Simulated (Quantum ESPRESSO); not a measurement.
# Quadrupole interaction in K2TlAsF6

```yaml
crystal:
  lattice:
    - [0.00000, 4.69300, 4.69300]
    - [4.69300, 0.00000, 4.69300]
    - [4.69300, 4.69300, 0.00000]
  atoms:
    - { symbol: K, position: [0.75000, 0.75000, 0.75000] }
    - { symbol: K, position: [0.25000, 0.25000, 0.25000] }
    - { symbol: Tl, position: [0.50000, 0.50000, 0.50000] }
    - { symbol: As, position: [0.00000, 0.00000, 0.00000] }
    - { symbol: F, position: [0.77992, 0.22008, 0.22008] }
    - { symbol: F, position: [0.22008, 0.77992, 0.77992] }
    - { symbol: F, position: [0.22008, 0.77992, 0.22008] }
    - { symbol: F, position: [0.77992, 0.22008, 0.77992] }
    - { symbol: F, position: [0.22008, 0.22008, 0.77992] }
    - { symbol: F, position: [0.77992, 0.77992, 0.22008] }
```
The geometry is a computed Materials Project entry, not a measured one. It is K2TlAsF6 in Fm-3m; whether this form has been observed was not checked. Stability against distortions was not tested.

Principal values are ordered |Vxx| ≤ |Vyy| ≤ |Vzz|, η = (Vxx − Vyy)/Vzz, and C_Q = eQVzz/h is given by its size. Cores are frozen. Against all-electron runs on small test molecules, this scheme's |Vzz| missed by −6 to +4 % (−29 % in KF) on F. The structure is static (0 K, no zero-point motion).

Quadrupole moments taken as inputs (sizes, barn, from the tables of PySCF and pymatgen): ³⁹K 0.0585, ⁷⁵As 0.314.

Problem. What do the calculations give at each independent site (field gradients by the PAW reconstruction of the field gradient on a scalar-relativistic PBE ground state (a modified build of Quantum ESPRESSO, JTH datasets), 22.5 Ha, k-mesh 4×4×4 through Γ)?

Solution. 
| site | site symmetry | Vzz (a.u.) | η_Q | ∣C_Q∣ (MHz) |
|---|---|---|---|---|
| K (atoms 1, 2) | -43m | 0 | – | 0 (³⁹K) |
| Tl (atom 3) | m-3m | 0 | – | – |
| As (atom 4) | m-3m | 0 | – | 0 (⁷⁵As) |
| F (atoms 5, 6, 7, 8, 9, 10) | 4mm | 0.810 | 0.00 | – |
